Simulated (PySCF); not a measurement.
Delta-SCF ions had no search for a lower state. Excitations are Tamm–Dancoff values on a coarser integration grid. The basis has no diffuse functions, so Rydberg states are missing or too high.

Cartesian coordinates (Å):
```xyz
8

C      1.1719    -0.1553     0.2998
C      0.1337     0.3508    -0.3810
C     -1.2443    -0.0589    -0.0652
O     -2.2370     0.3554    -0.6378
H      2.2035     0.1283     0.0896
H      1.0097    -0.8814     1.1015
H      0.2588     1.0778    -1.1875
H     -1.3235    -0.8062     0.7691
```
Charge 0, multiplicity 1.

Predict the vertical ionisation energy (Delta-SCF), HOMO, S1–T1 gap (TDA), HOMO–LUMO gap, total energy, brightest of the four lowest singlets (TDA), dipole moment and LUMO from PBE-D3(BJ)/def2-TZVP run with PySCF 2.14.0.


```
Quantity                                          Result
-------------------------------------------  -----------
vertical ionisation energy (Delta-SCF)           9.78 eV
HOMO                                            -5.96 eV
S1–T1 gap (TDA)                                  0.49 eV
HOMO–LUMO gap                                    2.94 eV
total energy                                 -5218.05 eV
brightest of the four lowest singlets (TDA)      6.43 eV
dipole moment                                     3.21 D
LUMO                                            -3.02 eV
```
